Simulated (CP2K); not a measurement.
CP2K 2026.2, DFT, PBE, Gaussian and plane waves, DZVP-MOLOPT bases, GTH-PBE potentials: C, long cell, atoms displaced (from the phase in space group 191, mp-990448) (C6), 6 atoms. Basis and mesh were picked for this test and aren't claimed converged.

| Property | Value |
|---|---|
| cell | 2.46, 2.46, 25.57 Å; 90, 90, 120° |
| distance to the nearest atom | 1.35 to 1.40 Å |
| task | scf |
| basis | C=DZVP-MOLOPT-SR-GTH-q4 |
| GLOBAL/RUN_TYPE | ENERGY_FORCE |
| GLOBAL/PRINT_LEVEL | LOW |
| QS/METHOD | GPW |
| QS/EPS_DEFAULT | 1e-12 |
| MGRID/CUTOFF | 400 Ry |
| MGRID/REL_CUTOFF | 50 Ry |
| SCF/SCF_GUESS | ATOMIC |
| SCF/EPS_SCF | 1e-06 |
| SCF/MAX_SCF | 150 |
| SCF/DIAGONALIZATION/ALGORITHM | STANDARD |
| SCF/ADDED_MOS | 6 |
| SCF/SMEAR/METHOD | FERMI_DIRAC |
| SCF/SMEAR/ELECTRONIC_TEMPERATURE | [K] 300 |
| KPOINTS/SCHEME | MONKHORST-PACK 6 6 1 |
| KPOINTS/GAMMA_CENTERED | T |
| GLOBAL/PREFERRED_DIAG_LIBRARY | ELPA (default) |
| MGRID/NGRIDS | 4 (default) |
| basis functions | 78 |

Settings of this run: SCF/MIXING/METHOD = KERKER_MIXING, SCF/MIXING/ALPHA = 0.4, SCF/MIXING/NBUFFER = 8, SCF/MIXING/BETA = 0.5, SCF/MIXING/NSKIP = 0, SCF/MIXING/NMIXING = 2; 2 ranks.

| step | method | convergence | change of energy (Ha) |
|---|---|---|---|
| 1 | NoMix/Diag. | 0.92445728 | -3.40E+01 |
| 2 | Kerker/Diag. | 0.01614673 | 9.34E-01 |
| 3 | Kerker/Diag. | 0.00835831 | -5.84E-01 |
| 4 | Kerker/Diag. | 0.00435063 | -2.88E-01 |
| 5 | Kerker/Diag. | 0.00227703 | -1.40E-01 |
| 6 | Kerker/Diag. | 0.00119913 | -6.79E-02 |
| 7 | Kerker/Diag. | 0.00063622 | -3.24E-02 |
| 8 | Kerker/Diag. | 0.00034080 | -1.52E-02 |
| 9 | Kerker/Diag. | 0.00018489 | -6.99E-03 |
| 10 | Kerker/Diag. | 0.00010206 | -3.13E-03 |
| 11 | Kerker/Diag. | 0.00005767 | -1.35E-03 |
| 12 | Kerker/Diag. | 0.00003398 | -5.65E-04 |
| 13 | Kerker/Diag. | 0.00002260 | -2.30E-04 |
| 14 | Kerker/Diag. | 0.00001606 | -9.74E-05 |
| 15 | Kerker/Diag. | 0.00001207 | -5.05E-05 |
| 16 | Kerker/Diag. | 0.00000947 | -3.73E-05 |
| 17 | Kerker/Diag. | 0.00000766 | -3.52E-05 |
| 18 | Kerker/Diag. | 0.00000632 | -3.56E-05 |
| 19 | Kerker/Diag. | 0.00000528 | -3.55E-05 |
| 20 | Kerker/Diag. | 0.00000445 | -3.42E-05 |
| 21 | Kerker/Diag. | 0.00000377 | -3.19E-05 |
| 22 | Kerker/Diag. | 0.00000320 | -2.90E-05 |
| 23 | Kerker/Diag. | 0.00000271 | -2.58E-05 |
| 24 | Kerker/Diag. | 0.00000231 | -2.27E-05 |
| 25 | Kerker/Diag. | 0.00000197 | -1.97E-05 |
| 26 | Kerker/Diag. | 0.00000168 | -1.70E-05 |
| 27 | Kerker/Diag. | 0.00000143 | -1.45E-05 |
| 28 | Kerker/Diag. | 0.00000122 | -1.24E-05 |
| 29 | Kerker/Diag. | 0.00000104 | -1.05E-05 |
| 30 | Kerker/Diag. | 0.00000089 | -8.93E-06 |

It converged after 30 SCF steps.

### Question
The cycle is slow. Which setting should be changed?

### Answer
Several could match; the one computed here: SCF/MIXING/METHOD = BROYDEN_MIXING (15 SCF steps), all else kept. The first change moves the result by: energy under 0.001 meV/atom, forces (largest component) 0.33 meV/Å. Counts are of single runs.
